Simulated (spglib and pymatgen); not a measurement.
## La₂InRh₂: one structure

The cell below is in an arbitrary setting: basis, origin, orientation and order of atoms are not standard.

```yaml
crystal:
  lattice:
    - [5.32375, -6.78603, -0.60402]
    - [3.63679, 4.60962, 6.34685]
    - [3.26354, -6.38066, 2.76415]
  atoms:
    - { symbol: In, position: [0.71920, 0.33700, 0.66349] }
    - { symbol: In, position: [0.21920, 0.83700, 0.66349] }
    - { symbol: La, position: [0.39062, 0.50842, 0.32065] }
    - { symbol: La, position: [0.89062, 0.00842, 0.66349] }
    - { symbol: La, position: [0.04778, 0.16558, 0.00633] }
    - { symbol: La, position: [0.54778, 0.66558, 0.66349] }
    - { symbol: Rh, position: [0.58455, 0.20235, 0.16349] }
    - { symbol: Rh, position: [0.35385, 0.97165, 0.89419] }
    - { symbol: Rh, position: [0.08455, 0.70235, 0.43279] }
    - { symbol: Rh, position: [0.85385, 0.47165, 0.16349] }
```

Find the space group, the conventional cell and the occupied Wyckoff positions.

Tetragonal, point group 4/mmm, Pearson symbol tP10; the primitive cell holds 10 atoms. Sites, in one of the equivalent choices of origin:

Space group P4/mbm (No. 127); a = b = 7.6814 Å, c = 3.9691 Å, α = β = γ = 90.00°

```json
[
 {"atom": "La", "site": "4h", "symmetry": "m.2m", "x": "0.1714", "y": "0.3286", "z": "0.5000"},
 {"atom": "In", "site": "2a", "symmetry": "4/m..", "x": "0.0000", "y": "0.0000", "z": "0.0000"},
 {"atom": "Rh", "site": "4g", "symmetry": "m.2m", "x": "0.3653", "y": "0.1347", "z": "0.0000"}
]
```

The structure is the DFT-relaxed one (GGA, GGA+U or r2SCAN) of Materials Project entry mp-20907. Worked out with spglib and pymatgen to 0.01 Å.
